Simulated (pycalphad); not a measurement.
All values are pycalphad results on the COST 507 light-alloy database (1999) (1 atm), not direct measurements. The database dates from 1999; later assessments differ in places, in temperatures and in the compounds included. Kinetics are ignored, which matters at the lower temperatures.

Molar enthalpy of Ti-0.23Al (at.%) in equilibrium (SER reference):

```json
[
 {"T (°C)": "1827", "H (kJ/mol)": "77.10", "phases": "LIQUID"},
 {"T (°C)": "1752", "H (kJ/mol)": "73.63", "phases": "LIQUID"},
 {"T (°C)": "1677", "H (kJ/mol)": "70.16", "phases": "LIQUID"},
 {"T (°C)": "1602", "H (kJ/mol)": "53.11", "phases": "BCC_A2"},
 {"T (°C)": "1527", "H (kJ/mol)": "50.39", "phases": "BCC_A2"},
 {"T (°C)": "1452", "H (kJ/mol)": "47.75", "phases": "BCC_A2"},
 {"T (°C)": "1377", "H (kJ/mol)": "45.20", "phases": "BCC_A2"},
 {"T (°C)": "1302", "H (kJ/mol)": "42.71", "phases": "BCC_A2"},
 {"T (°C)": "1227", "H (kJ/mol)": "40.28", "phases": "BCC_A2"},
 {"T (°C)": "1152", "H (kJ/mol)": "37.92", "phases": "BCC_A2"},
 {"T (°C)": "1077", "H (kJ/mol)": "35.60", "phases": "BCC_A2"},
 {"T (°C)": "1002", "H (kJ/mol)": "33.34", "phases": "BCC_A2"},
 {"T (°C)": "927", "H (kJ/mol)": "31.10", "phases": "BCC_A2"},
 {"T (°C)": "852", "H (kJ/mol)": "24.57", "phases": "HCP_A3"},
 {"T (°C)": "777", "H (kJ/mol)": "22.05", "phases": "HCP_A3"},
 {"T (°C)": "702", "H (kJ/mol)": "19.57", "phases": "HCP_A3"},
 {"T (°C)": "627", "H (kJ/mol)": "17.15", "phases": "HCP_A3"},
 {"T (°C)": "552", "H (kJ/mol)": "14.79", "phases": "HCP_A3"},
 {"T (°C)": "477", "H (kJ/mol)": "12.47", "phases": "HCP_A3"},
 {"T (°C)": "402", "H (kJ/mol)": "10.21", "phases": "HCP_A3"},
 {"T (°C)": "327", "H (kJ/mol)": "8.00", "phases": "HCP_A3"},
 {"T (°C)": "252", "H (kJ/mol)": "5.84", "phases": "HCP_A3"}
]
```

Cooling from 1677 °C to 1602 °C, across the freezing range, releases 17.1 kJ/mol, or 357 J/g. The slope is 46 J/(mol K) in the liquid and 36 J/(mol K) just below the solidus, where it includes any heat of precipitation. Liquidus 1669 °C, solidus 1669 °C. Changes were sought between steps of 75 K, so a narrower field can be missed.

BCC_A2 is bcc; HCP_A3 is hcp.
